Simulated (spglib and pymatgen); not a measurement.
**KPrGeSe$_{4}$: one structure**

```cif
data_Ge2K2Pr2Se8
_chemical_formula_sum 'K2 Pr2 Ge2 Se8'
_space_group_name_H-M_alt 'P21'
_space_group_IT_number 4
_space_group_name_Hall 'P 2yb'
_cell_length_a 6.97773
_cell_length_b 7.15459
_cell_length_c 9.19580
_cell_angle_alpha 90.000
_cell_angle_beta 107.606
_cell_angle_gamma 90.000
loop_
_atom_site_label
_atom_site_type_symbol
_atom_site_symmetry_multiplicity
_atom_site_Wyckoff_symbol
_atom_site_fract_x
_atom_site_fract_y
_atom_site_fract_z
_atom_site_occupancy
K1 K 2 a 0.25586 0.99567 0.06302 1
Pr1 Pr 2 a 0.22886 0.00110 0.55229 1
Ge1 Ge 2 a 0.22211 0.46820 0.32289 1
Se1 Se 2 a 0.01695 0.74229 0.28872 1
Se2 Se 2 a 0.97011 0.22948 0.27172 1
Se3 Se 2 a 0.42248 0.46386 0.15796 1
Se4 Se 2 a 0.42690 0.40269 0.57652 1
```

Task: Which lines does a powder of this crystal give with Cu Kα radiation (λ = 1.54184 Å)?

Result: Simulated powder pattern, Cu Kα, λ = 1.54184 Å (kinematic, ideal powder, no thermal factors, no anomalous dispersion; the 30 strongest lines at most, above 1 %, up to 2θ = 90°):

```tsv
2θ (°)	d (Å)	I/Imax (%)	hkl
10.09	8.765	100	(001)
15.99	5.543	34	(011)
18.78	4.726	8.8	(-1 1 1)
24.89	3.577	19	(020)
27.55	3.237	22	(102)
28.33	3.150	33	(120)
28.36	3.147	31	(-2 0 2)
28.54	3.128	8.3	(-2 1 1)
29.62	3.016	11	(210)
30.30	2.949	46	(112)
31.05	2.881	37	(-2 1 2)
32.30	2.771	21	(022)
32.54	2.752	26	(-1 2 2)
36.48	2.463	12	(-2 1 3)
36.91	2.436	30	(220)
37.17	2.419	10	(103)
39.15	2.301	6.8	(031)
39.20	2.298	22	(-1 0 4)
39.32	2.292	6.1	(113)
40.58	2.223	6.7	(221)
40.71	2.217	8.8	(212)
42.70	2.118	12	(310)
47.34	1.920	11	(132)
47.86	1.901	6.6	(-2 3 2)
48.30	1.884	7.5	(320)
49.61	1.838	10	(-1 0 5)
51.06	1.789	9.7	(040)
54.29	1.690	6.1	(-4 1 2)
54.31	1.689	7.0	(124)
55.55	1.654	9.7	(-3 2 4)
```

Coordinates from mp-12012 of the Materials Project (computed, not measured). Analysis: spglib and pymatgen, 0.01 Å.
